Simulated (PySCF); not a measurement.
A series of substituents X on one scaffold: HS-X. Isolated molecules, 0 K electronic values unless said otherwise. One relaxed conformer stands for each flexible species; it need not be the lowest. Strings in code marks are SMILES.

The HOMO from two functionals at the same geometries (B3LYP-D3(BJ)/def2-TZVP), both in PySCF: PBE-D3(BJ)/def2-TZVP and B3LYP-D3(BJ)/def2-TZVP. B3LYP has the VWN-RPA correlation part, as in Gaussian. 

| species | B3LYP-D3(BJ)/def2-TZVP (eV) |
|---|---|
| X = dimethylamino (`CN(C)S` (C–N–S–H torsion 67°)) | -6.66 |
| X = methoxycarbonyl (`O=C(OC)S` (C–O–C–S torsion 180°, O–C–S–H torsion 0°)) | -7.62 |
| X = methylthio (`CSS` (C–S–S–H torsion 87°)) | -6.71 |
| X = isocyano (`S[N+]#[C-]`) | -7.72 |
| X = siloxy (`SO[SiH3]` (Si–O–S–H torsion 88°)) | -6.80 |
| X = AlH2 (`[AlH2][SH]`) | -7.57 |

Task: What does PBE-D3(BJ)/def2-TZVP give for each?

Result: 
- X = dimethylamino (`CN(C)S` (C–N–S–H torsion 67°)): -5.53
- X = methoxycarbonyl (`O=C(OC)S` (C–O–C–S torsion 180°, O–C–S–H torsion 0°)): -6.58
- X = methylthio (`CSS` (C–S–S–H torsion 87°)): -5.71
- X = isocyano (`S[N+]#[C-]`): -6.76
- X = siloxy (`SO[SiH3]` (Si–O–S–H torsion 88°)): -5.72
- X = AlH2 (`[AlH2][SH]`): -6.67
Over these rows, drawn at random from the members with no instability flagged (it was tested for open shells, ions and some series alone), PBE minus B3LYP-D3(BJ): mean +1.02 eV, from +0.90 eV to +1.13 eV.
